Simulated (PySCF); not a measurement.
Gas-phase reaction: 2 Cu + HBr → CuBr + CuH

Computed with PySCF (xtb for GFN2) and rigid-rotor harmonic-oscillator thermochemistry at 1 bar. † marks an energy on the PBE0/def2-TZVP geometry and frequencies; other levels use their own. 6-31G* has spherical d functions here. Open shells (unrestricted): Cu (multiplicity 2); the rest are closed-shell singlets. GFN2 has no spin-polarisation term. B3LYP is the form with VWN-RPA correlation. Br, Cu: all electrons, no relativistic terms. The harmonic model lacks anharmonicity and excited electronic states, which grow with temperature; levels with a mode under 35 cm⁻¹ are left out.

ΔH° and ΔS° at 298 K: B3LYP/6-31G* -245 kJ, -89 J/K; GFN2-xTB -812 kJ, -86 J/K; PBE/def2-SVP -262 kJ, -87 J/K; PBE/def2-TZVP† -209 kJ, -86 J/K.

**Question.** With the heat capacities included, give log10 K (1 bar) at 500, 600, 800, 1000, 2000 K from B3LYP/6-31G*, GFN2-xTB, PBE/def2-SVP, PBE/def2-TZVP†.

**Answer.** 
```json
[
 {"T (K)": "500", "B3LYP/6-31G*": "20.9", "GFN2-xTB": "80.3", "PBE/def2-SVP": "22.8", "PBE/def2-TZVP†": "17.3"},
 {"T (K)": "600", "B3LYP/6-31G*": "16.6", "GFN2-xTB": "66.1", "PBE/def2-SVP": "18.2", "PBE/def2-TZVP†": "13.6"},
 {"T (K)": "800", "B3LYP/6-31G*": "11.3", "GFN2-xTB": "48.4", "PBE/def2-SVP": "12.5", "PBE/def2-TZVP†": "9.0"},
 {"T (K)": "1000", "B3LYP/6-31G*": "8.0", "GFN2-xTB": "37.8", "PBE/def2-SVP": "9.0", "PBE/def2-TZVP†": "6.3"},
 {"T (K)": "2000", "B3LYP/6-31G*": "1.5", "GFN2-xTB": "16.5", "PBE/def2-SVP": "2.1", "PBE/def2-TZVP†": "0.8"}
]
```
